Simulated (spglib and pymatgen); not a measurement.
**HgPPt₅: a form to analyse**

Space group P4/mmm (No. 123); a = 3.9390 Å, b = 3.9390 Å, c = 7.2098 Å, α = 90.00°, β = 90.00°, γ = 90.00°

```tsv
atom	site	symmetry	x	y	z
Hg	1c	4/mmm	0.5000	0.5000	0.0000
P	1b	4/mmm	0.0000	0.0000	0.5000
Pt	4i	2mm.	0.0000	0.5000	0.3031
Pt	1a	4/mmm	0.0000	0.0000	0.0000
```

Question: Which reflections appear in the electron diffraction pattern down [111]?

Answer: one of each Friedel pair, out to 0.98 1/Å (kinematic intensities, thin crystal, no double diffraction; above 0.5 % of the strongest):

```tsv
hkl	g (1/Å)	d (Å)	I (%)
1 0 -1	0.289	3.457	1.2
0 1 -1	0.289	3.457	1.2
1 -1 0	0.359	2.785	11
1 1 -2	0.454	2.204	100
2 0 -2	0.579	1.728	1.4
0 2 -2	0.579	1.728	1.4
2 -2 0	0.718	1.393	60
3 -1 -2	0.849	1.177	31
1 -3 2	0.849	1.177	31
2 2 -4	0.907	1.102	9.5
3 1 -4	0.976	1.025	1.4
1 3 -4	0.976	1.025	1.4
```

Coordinates from mp-1025386 of the Materials Project (computed, not measured). Worked out with spglib and pymatgen to 0.01 Å.
